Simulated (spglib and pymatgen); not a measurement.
**Rb3BiCl6 structure problem**

Given:

```xyz
10
Lattice="0.0000 5.7518 5.7518 5.7518 0.0000 5.7518 5.7518 5.7518 0.0000" Properties=species:S:1:pos:R:3 pbc="T T T"
Rb     8.6277     8.6277     8.6277
Rb     2.8759     2.8759     2.8759
Rb     5.7518     5.7518     5.7518
Bi     0.0000     0.0000     0.0000
Cl     2.6943     5.7518     5.7518
Cl     8.8094     5.7518     5.7518
Cl     5.7518     2.6943     5.7518
Cl     5.7518     8.8094     5.7518
Cl     5.7518     5.7518     2.6943
Cl     5.7518     5.7518     8.8094
```

Task: Find the space group, the conventional cell and the occupied Wyckoff positions.

Result: Cubic, point group m-3m, Pearson symbol cF40; the primitive cell holds 10 atoms. Sites, in one of the equivalent choices of origin:

Space group Fm-3m (No. 225); a = b = c = 11.504 Å, α = β = γ = 90.00°

```json
[
 {"atom": "Rb", "site": "8c", "symmetry": "-43m", "x": "0.2500", "y": "0.2500", "z": "0.2500"},
 {"atom": "Rb", "site": "4b", "symmetry": "m-3m", "x": "0.5000", "y": "0.5000", "z": "0.5000"},
 {"atom": "Bi", "site": "4a", "symmetry": "m-3m", "x": "0.0000", "y": "0.0000", "z": "0.0000"},
 {"atom": "Cl", "site": "24e", "symmetry": "4m.m", "x": "0.0000", "y": "0.0000", "z": "0.2342"}
]
```

Structure: Materials Project mp-1110734, relaxed with DFT. Analysis: spglib and pymatgen, 0.01 Å.
